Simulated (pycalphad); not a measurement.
Computed with pycalphad from the COST 507 light-alloy database (1999), at 1 atm. These are 1990s assessments: newer ones move some temperatures and phases. Kinetics are ignored, which matters at the lower temperatures.

Molar enthalpy of Ta-0.28Ti (at.%) in equilibrium (SER reference):

```tsv
T (°C)	H (kJ/mol)	phases
3227	140.08	LIQUID
3127	135.92	LIQUID
3027	131.74	LIQUID
2927	90.92	BCC_A2
2827	86.71	BCC_A2
2627	78.77	BCC_A2
2427	71.37	BCC_A2
2227	64.39	BCC_A2
2027	57.72	BCC_A2
1827	51.30	BCC_A2
1627	45.10	BCC_A2
1427	39.06	BCC_A2
1227	33.15	BCC_A2
1027	27.33	BCC_A2
827	21.61	BCC_A2
627	16.01	BCC_A2
427	10.55	BCC_A2
227	5.24	BCC_A2
```

Cooling from 3027 °C to 2927 °C, across the freezing range, releases 40.8 kJ/mol, or 226 J/g. The slope is 42 J/(mol K) in the liquid and 42 J/(mol K) just below the solidus, where it includes any heat of precipitation. Liquidus 3013 °C, solidus 3006 °C. Changes were sought between steps of 100 K, so a narrower field can be missed.

BCC_A2 is bcc.
